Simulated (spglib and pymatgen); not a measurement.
Total pair distribution g(r) of the ideal crystal, all pairs weighted alike, broadened by a Gaussian of σ = 0.08 Å:

```
r (Å) | g(r)
      2.0 |  0.00
      2.1 | # 0.17
      2.2 | ######### 1.67
      2.3 | #################### 3.45
      2.4 | ######### 1.51
      2.5 | ## 0.40
      2.6 | ############## 2.51
      2.7 | ############################## 5.28
      2.8 | ################ 2.87
      2.9 | #### 0.63
      3.0 |  0.06
      3.1 |  0.00
      3.2 |  0.00
      3.3 |  0.00
      3.4 |  0.00
      3.5 |  0.00
      3.6 |  0.00
      3.7 |  0.00
      3.8 | # 0.16
      3.9 | ####### 1.32
      4.0 | ############# 2.31
      4.1 | ######### 1.59
      4.2 | ############### 2.64
      4.3 | ########## 1.79
      4.4 | ## 0.37
      4.5 | ####### 1.16
      4.6 | ############### 2.59
      4.7 | ####### 1.22
      4.8 | # 0.12
      4.9 |  0.01
      5.0 | # 0.26
      5.1 | ####### 1.19
      5.2 | ######## 1.43
      5.3 | ########## 1.68
      5.4 | ######### 1.56
      5.5 | ## 0.43
      5.6 |  0.03
      5.7 |  0.00
      5.8 |  0.00
      5.9 | # 0.12
      6.0 | ###### 1.08
```

Task: Pick the candidate that matches the pair distribution.
A) TaS2, R-3m, hexagonal axes (No. 166), a = b = 3.3834 Å, c = 19.0542 Å, α = β = 90.00°, γ = 120.00°
B) TaBe2, Fd-3m, origin choice 1 (No. 227), a = b = c = 6.5117 Å, α = β = γ = 90.00°
C) TaS2, R3m, hexagonal axes (No. 160), a = b = 3.3376 Å, c = 18.9852 Å, α = β = 90.00°, γ = 120.00°
D) TaS2, P6₃/mmc (No. 194), a = b = 3.3390 Å, c = 17.5855 Å, α = β = 90.00°, γ = 120.00°

Result: B, TaBe2, Fd-3m, origin choice 1 (No. 227), a = b = c = 6.5117 Å, α = β = γ = 90.00°

Other candidates: TaS2, DFT-relaxed, Materials Project mp-10014; TaS2, DFT-relaxed, Materials Project mp-1072086; TaS2, DFT-relaxed, Materials Project mp-555037.

Structure: Materials Project mp-2676, relaxed with DFT. By spglib and pymatgen, symprec 0.01 Å.
